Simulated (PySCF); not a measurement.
Gas-phase reaction: 3 H2SiNH → trisilylamine + N2

Method: PySCF energies plus ideal-gas RRHO corrections (1 bar). † marks an energy on the PBE0/def2-TZVP geometry and frequencies; other levels use their own. MP2 freezes the core. 6-31G* has spherical d functions here. All species are closed-shell singlets. H2SiNH: computed as isolated molecules; such fragments, hydroxides, amides, oligomers or adducts are transient or little studied in the gas. MP2 isn't extrapolated to the basis-set limit.

```
level               ΔH°(298 K), kJ
------------------  --------------
BLYP/def2-TZVP†               -489
HF/6-31G*                     -738
MP2/def2-SVP†                 -635
MP2/def2-TZVPP†               -584
PBE/def2-TZVP†                 ___
PBE0/def2-SVP†                 ___
r2SCAN/def2-TZVP†              ___
LDA/def2-TZVP†                 ___
ωB97M-V/def2-TZVP†            -592
```

Q: Some entries are withheld; supply them.

A: 
- PBE/def2-TZVP†, ΔH°(298 K), kJ: -511
- PBE0/def2-SVP†, ΔH°(298 K), kJ: -595
- r2SCAN/def2-TZVP†, ΔH°(298 K), kJ: -558
- LDA/def2-TZVP†, ΔH°(298 K), kJ: -520
